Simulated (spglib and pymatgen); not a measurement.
Film: ErGa3, Pm-3m (No. 221), a = b = c = 4.2118 Å, α = β = γ = 90.00°.

Substrate: AlN, P6₃mc (No. 186), a = b = 3.1286 Å, c = 5.0170 Å, α = β = 90.00°, γ = 120.00°; face (100).

Find a small coincidence cell for low-index faces of ErGa3 on AlN (100), and its misfit.

One answer among several that fit: lattice matching after Zur and McGill, cells up to 250 Å², about 3 % in length and 1 % in angle, strain as put on the film; geometry alone, chemistry at the interface ignored.

```csv
film face,film meshes,substrate meshes,area (Å²),side 1 (Å),side 2 (Å),angle (°),strain 1 (%),strain 2 (%)
(001),13,15,235.4,15.05,15.64,90.0,-0.9,+3.0
(110),9,14,219.7,10.03,21.90,90.0,-2.7,+0.1
(111),none,–,–,–,–,–,–,–
(211),5,14,219.7,5.91,37.17,89.3,-0.7,+1.9
```

AlN: Structure: Materials Project mp-661, relaxed with DFT.

Coordinates from mp-398 of the Materials Project (computed, not measured). (spglib and pymatgen; tolerance 0.01 Å.)
